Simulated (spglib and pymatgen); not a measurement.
# ScHO2 in Pnma

Space group Pnma (No. 62); a = 10.3150 Å, b = 3.2196 Å, c = 4.7673 Å, α = β = γ = 90.00°

| atom | site | symmetry | x | y | z |
|---|---|---|---|---|---|
| Sc | 4c | .m. | 0.3557 | 0.2500 | 0.4276 |
| H | 4c | .m. | 0.0925 | 0.2500 | 0.3860 |
| O | 4c | .m. | 0.1941 | 0.2500 | 0.6814 |
| O | 4c | .m. | 0.0597 | 0.2500 | 0.1910 |

In the conventional cell, repeated periodically, the H atom at (0.0925, 0.2500, 0.3860) of the first cell is replaced by Y; no atom relaxes.

Q: Which space group has the crystal after this change?

A: Monoclinic, point group m (order 2, from 8), Pearson symbol mP16. (No energy is implied.) Sites in one of the equivalent settings:

Space group Pm (No. 6); a = 4.767 Å, b = 3.220 Å, c = 10.315 Å, α = β = γ = 90.00°

```tsv
atom	site	symmetry	x	y	z
Sc	1b	m	0.4276	0.5000	0.3557
Sc	1a	m	0.5724	0.0000	0.6443
Sc	1a	m	0.9276	0.0000	0.1443
Sc	1b	m	0.0724	0.5000	0.8557
H	1b	m	0.1140	0.5000	0.5925
H	1a	m	0.8860	0.0000	0.4075
H	1a	m	0.6140	0.0000	0.9075
Y	1b	m	0.3860	0.5000	0.0925
O	1b	m	0.8186	0.5000	0.6941
O	1a	m	0.1814	0.0000	0.3059
O	1a	m	0.3186	0.0000	0.8059
O	1b	m	0.6814	0.5000	0.1941
O	1b	m	0.3090	0.5000	0.5597
O	1a	m	0.6910	0.0000	0.4402
O	1a	m	0.8090	0.0000	0.9403
O	1b	m	0.1910	0.5000	0.0597
```

Coordinates from mp-625663 of the Materials Project (computed, not measured). (spglib and pymatgen; tolerance 0.01 Å.)
